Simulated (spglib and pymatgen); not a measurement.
**Rb$_{2}$ScTlCl$_{6}$: one structure**

```cif
data_Cl24Rb8Sc4Tl4
_chemical_formula_sum 'Rb8 Sc4 Tl4 Cl24'
_space_group_name_H-M_alt 'Fm-3m'
_space_group_IT_number 225
_space_group_name_Hall '-F 4 2 3'
_cell_length_a 11.12116
_cell_length_b 11.12116
_cell_length_c 11.12116
_cell_angle_alpha 90.000
_cell_angle_beta 90.000
_cell_angle_gamma 90.000
loop_
_atom_site_label
_atom_site_type_symbol
_atom_site_symmetry_multiplicity
_atom_site_Wyckoff_symbol
_atom_site_fract_x
_atom_site_fract_y
_atom_site_fract_z
_atom_site_occupancy
Rb1 Rb 8 c 0.25000 0.25000 0.25000 1
Sc1 Sc 4 a 0.00000 0.00000 0.00000 1
Tl1 Tl 4 b 0.50000 0.50000 0.50000 1
Cl1 Cl 24 e 0.00000 0.00000 0.22469 1
```

Q: Treat the ions as point charges Rb +1, Sc +3, Tl +1, Cl -1: what are the Madelung potentials and the lattice sum per formula unit?

A: Ewald energy -73.85 eV per Rb2ScTlCl6 (-7126 kJ/mol). Potentials: Rb (8c) -6.93 V, Sc (4a) -23.37 V, Tl (4b) -9.37 V, Cl (24e) 9.06 V (zero of potential: the cell average). This is the point-charge term alone, without repulsion, polarisation or covalency.

The structure is the DFT-relaxed one (GGA, GGA+U or r2SCAN) of Materials Project entry mp-1114003. Analysis: spglib and pymatgen, 0.01 Å.
